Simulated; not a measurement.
Input (PBE0/def2-TZVPD):

Input for the program:
```yaml
crystal:
  periodic: [false, false, false]
  atoms:
    - {symbol: Na, position_ang: [-0.00000000, -0.00000000, -0.15683307]}
    - {symbol: H, position_ang: [0.00000000, 0.00000000, 1.72516373]}
basis:
  gaussian:
    orbitals: def2-TZVPD
hamiltonian:
  xc: {name: PBE0}
magnetization: {spin_polarized: true, initial_magnetization: 2}
```

Output:

```
Functional definition: PBE0
integrals: 0.01 GiB planned
381 factors; their error is unknown
mean field: 0.11 GiB planned
mean field evaluation 1: about -4425.8455 eV, gradient 2.0e0 eV
mean field evaluation 2: about -4425.8750 eV, gradient 1.0e0 eV
mean field evaluation 4: about -4425.8780 eV, gradient 3.7e-2 eV
mean field evaluation 8: about -4425.9042 eV, gradient 7.7e-4 eV
mean field -4425.90417435 eV, -162.6489784218 hartree, gradient 1.2e-5 eV, S^2 2.000031; 1 other end points of the search recorded, 0 dependent functions left out
reference -4425.90421854 eV, -162.6489800458 hartree; 7, 5 occupied and 37, 39 virtual orbitals, 381 factors
Total energy: -4425.90421854 eV, -162.6489800458 hartree
```

This state (charge 0, triplet) is run at the relaxed geometry of the species with charge 0 and multiplicity 1, and is a spin state other than that species' own.
